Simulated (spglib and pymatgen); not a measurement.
# Hf9FeMo4: a form to analyse

Hf9FeMo4: hexagonal, a = 8.6663 Å, b = 8.6663 Å, c = 8.4267 Å, α = 90.00°, β = 90.00°, γ = 120.00°.

Problem. Compute d for (-2 3 2) and (210) and their interplanar angle.

Solution. d(-2 3 2) = 2.353 Å, d(210) = 2.837 Å, angle between normals 83.2°; both lie in the zone [-1 2 -4].

Problem. Give the spacings of the planes (231) and (010) and the angle between them.

Solution. d(231) = 1.687 Å, d(010) = 7.505 Å, angle between normals 26.0°; both lie in the zone [-1 0 2].

Problem. Compute d for (2 -1 0) and (-2 1 2) and their interplanar angle.

Solution. d(2 -1 0) = 4.333 Å, d(-2 1 2) = 3.021 Å, angle between normals 134.2°; both lie in the zone [-1 -2 0].

Coordinates from mp-1193558 of the Materials Project (computed, not measured). By spglib and pymatgen, symprec 0.01 Å.
